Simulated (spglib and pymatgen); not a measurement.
# CsHgBr$_{3}$: a form to analyse

CsHgBr₃: cubic, a = 5.6950 Å, b = 5.6950 Å, c = 5.6950 Å, α = 90.00°, β = 90.00°, γ = 90.00°.

**Question.** Compute d for (-2 0 3) and (130) and their interplanar angle.

**Answer.** d(-2 0 3) = 1.580 Å, d(130) = 1.801 Å, angle between normals 100.1°; both lie in the zone [-3 1 -2].

**Question.** Give the spacings of the planes (3 -1 2) and (1 1 -1) and the angle between them.

**Answer.** d(3 -1 2) = 1.522 Å, d(1 1 -1) = 3.288 Å, angle between normals 90.0°; both lie in the zone [-1 5 4].

**Question.** Compute d for (-1 -1 2) and (133) and their interplanar angle.

**Answer.** d(-1 -1 2) = 2.325 Å, d(133) = 1.307 Å, angle between normals 79.2°; both lie in the zone [-9 5 -2].

Coordinates from mp-27718 of the Materials Project (computed, not measured). (spglib and pymatgen; tolerance 0.01 Å.)
